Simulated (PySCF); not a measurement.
Gas-phase reaction: B₂O + B₂O₃ = 2 B₂O₂

Method: PySCF energies plus ideal-gas RRHO corrections (1 bar). Table values come from the NASA 1993 polynomials. After a fit of one offset per element over all species, the range-separated, M06-2X, PBE0/def2-QZVP and CCSD(T)/def2-TZVPP enthalpies, where run, lie to one side of the table for B₂O (+77 kJ/mol): a fault of the table's entry, another state or a shared error of the levels is possible; this was not checked at source. † marks an energy on the PBE0/def2-TZVP geometry and frequencies. CCSD(T) freezes the core. All species are closed-shell singlets. B3LYP is the form with VWN-RPA correlation. For this reaction the table lies outside the span of B3LYP, CCSD(T), M06-2X, MP2, PBE0, r2SCAN, ωB97M-V, ωB97X-V in their largest bases here; which side is off was not settled. CCSD(T) isn't extrapolated to the basis-set limit. Strong static correlation: B₂O. The table's entry may be an old estimate for B₂O, B₂O₃, B₂O₂ (not checked at source). Warning, large T1 diagnostic: B₂O₂ (CCSD(T)/def2-SVP†).

CCSD(T)/def2-SVP† gives ΔH°(298 K) = -283.1 kJ.

Q: What does B3LYP/def2-TZVP† give, and where does the table lie?

A: B3LYP/def2-TZVP†: -268.3 kJ. Table: -172.3 kJ.
